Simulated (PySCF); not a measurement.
Gas-phase reaction: 2 ZrCl3OH + 2 HCl ⇌ 2 ZrCl4 + 4 H + O2

Method: PySCF energies plus ideal-gas RRHO corrections (1 bar). † marks an energy on the PBE0/def2-TZVP geometry and frequencies. CCSD(T) freezes the core. Open shells (unrestricted): H (multiplicity 2), O2 (multiplicity 3); the rest are closed-shell singlets. Zr: scalar-relativistic def2 core potential, no spin-orbit coupling. ZrCl3OH: computed as isolated molecules; such fragments, hydroxides, amides, oligomers or adducts are transient or little studied in the gas. CCSD(T) isn't extrapolated to the basis-set limit.

| level | ΔH°(298 K), kJ |
|---|---|
| BLYP/def2-TZVP† | 1254 |
| CCSD(T)/def2-TZVPP† | 1314 |
| HF/def2-TZVP† | ___ |
| M06-2X/def2-TZVP† | 1290 |
| PBE/def2-TZVP† | 1223 |
| r2SCAN/def2-TZVP† | ___ |
| ωB97X-V/def2-TZVP† | ___ |

Problem. Fill in the missing entries.

Solution. 
- HF/def2-TZVP†, ΔH°(298 K), kJ: 1043
- r2SCAN/def2-TZVP†, ΔH°(298 K), kJ: 1247
- ωB97X-V/def2-TZVP†, ΔH°(298 K), kJ: 1279
